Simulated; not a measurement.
DFT, r2SCAN, plane waves, the program's default PAW files: ZnS, atoms displaced (from the phase in space group 186, mp-561118) (S8Zn8), 16 atoms. Basis and mesh were picked for this test and aren't claimed converged.

```
Quantity                                                    Value
------------------------------  ---------------------------------
cell                            3.81, 3.81, 24.89 Å; 90, 90, 120°
distance to the nearest atom                       2.23 to 2.34 Å
task                                                 single point
k mesh                                                      6×6×1
hamiltonian.xc                                             r2scan
kind of files                                                 paw
scf.occupations.method                                fermi_dirac
scf.occupations.width                                     0.05 eV
output.forces                                                true
binding of workers (--pin)                                    off
k-point pools (--kpoint-pools)                                  1
memory maximum (--max-ram)                                   8GiB
accuracy                                         medium (default)
basis.precision                                    auto (default)
basis.xc_grid                                         4 (default)
scf.eigensolver.kind                               auto (default)
scf.mixing.algorithm                               auto (default)
scf.mixing.preconditioner                          auto (default)
scf.convergence.dr2_threshold               3.12648e-07 (default)
scf.lower_state_search                            light (default)
k-points after symmetry                                        20
bands at the start                                             88
electrons                                                     144
plane waves at Γ                                             7849
cutoff (eV)                                                   500
FFT grid                                                30×30×192
symmetry operations                                             1
```

One run each. The counts of a restarted run leave out the earlier run.

All on 4 threads. Base settings, kept where nothing else is said: earlier_run = none (default) (scf.initial_density.chi_scale, scf.initial_density.normalization, checkpoint.read, checkpoint.density_extrapolation, kpoints.initial_grid not set). The settings tried:
- checkpoint.read = first.ck, earlier_run = first_atom_moved_ang=0 orbitals_saved=false hamiltonian.xc=pbe
- checkpoint.read = first.ck, earlier_run = first_atom_moved_ang=0.1 orbitals_saved=false, checkpoint.density_extrapolation = follow_atoms
- checkpoint.read = first.ck, earlier_run = first_atom_moved_ang=0.3 orbitals_saved=false
- checkpoint.read = first.ck, earlier_run = first_atom_moved_ang=0 orbitals_saved=false scf.convergence.dr2_threshold=0.001
- checkpoint.read = first.ck, earlier_run = first_atom_moved_ang=0.1 orbitals_saved=false
- checkpoint.read = first.ck, earlier_run = first_atom_moved_ang=0.03 orbitals_saved=false
- checkpoint.read = first.ck, earlier_run = first_atom_moved_ang=0 orbitals_saved=false kpoints.mp_grid.grid=3×3×1
- checkpoint.read = first.ck, earlier_run = first_atom_moved_ang=0.1 orbitals_saved=false, checkpoint.density_extrapolation = none
- scf.initial_density.chi_scale = 0.1
- the base settings
- kpoints.initial_grid = auto
- checkpoint.read = first.ck, earlier_run = first_atom_moved_ang=0 orbitals_saved=true scf.convergence.dr2_threshold=0.001
- checkpoint.read = first.ck, earlier_run = first_atom_moved_ang=0.03 orbitals_saved=true, checkpoint.density_extrapolation = none
- scf.initial_density.chi_scale = 0, scf.initial_density.normalization = cell

Question: Predict which of these converge in the fewest SCF iterations (all cycles of the run, searches included).

Answer: Fewest SCF iterations (all cycles of the run, searches included), with those close behind: checkpoint.read = first.ck, earlier_run = first_atom_moved_ang=0 orbitals_saved=false scf.convergence.dr2_threshold=0.001 (4); checkpoint.read = first.ck, earlier_run = first_atom_moved_ang=0 orbitals_saved=true scf.convergence.dr2_threshold=0.001 (4); checkpoint.read = first.ck, earlier_run = first_atom_moved_ang=0.03 orbitals_saved=false (6); checkpoint.read = first.ck, earlier_run = first_atom_moved_ang=0.1 orbitals_saved=false (7); checkpoint.read = first.ck, earlier_run = first_atom_moved_ang=0.1 orbitals_saved=false, checkpoint.density_extrapolation = follow_atoms (7); checkpoint.read = first.ck, earlier_run = first_atom_moved_ang=0 orbitals_saved=false kpoints.mp_grid.grid=3×3×1 (7). Most among those that reach the base run's result: kpoints.initial_grid = auto (15). All converged.

```tsv
setting	SCF iterations (all cycles of the run, searches included)	applications of H to a band	end
checkpoint.read = first.ck, earlier_run = first_atom_moved_ang=0 orbitals_saved=false scf.convergence.dr2_threshold=0.001	4	28976	converged
checkpoint.read = first.ck, earlier_run = first_atom_moved_ang=0 orbitals_saved=true scf.convergence.dr2_threshold=0.001	4	21940	converged
checkpoint.read = first.ck, earlier_run = first_atom_moved_ang=0.03 orbitals_saved=false	6	35001	converged
checkpoint.read = first.ck, earlier_run = first_atom_moved_ang=0.1 orbitals_saved=false	7	36043	converged
checkpoint.read = first.ck, earlier_run = first_atom_moved_ang=0.1 orbitals_saved=false, checkpoint.density_extrapolation = follow_atoms	7	40284	converged
checkpoint.read = first.ck, earlier_run = first_atom_moved_ang=0 orbitals_saved=false kpoints.mp_grid.grid=3×3×1	7	35506	converged
the base settings	8	36439	converged
checkpoint.read = first.ck, earlier_run = first_atom_moved_ang=0.3 orbitals_saved=false	9	46831	converged
checkpoint.read = first.ck, earlier_run = first_atom_moved_ang=0.03 orbitals_saved=true, checkpoint.density_extrapolation = none	9	37581	converged
checkpoint.read = first.ck, earlier_run = first_atom_moved_ang=0 orbitals_saved=false hamiltonian.xc=pbe	9	39763	converged
scf.initial_density.chi_scale = 0.1	10	43074	converged
scf.initial_density.chi_scale = 0, scf.initial_density.normalization = cell	10	42505	converged
checkpoint.read = first.ck, earlier_run = first_atom_moved_ang=0.1 orbitals_saved=false, checkpoint.density_extrapolation = none	10	39712	converged
kpoints.initial_grid = auto	15	42823	converged
```

Keys are those of the program.
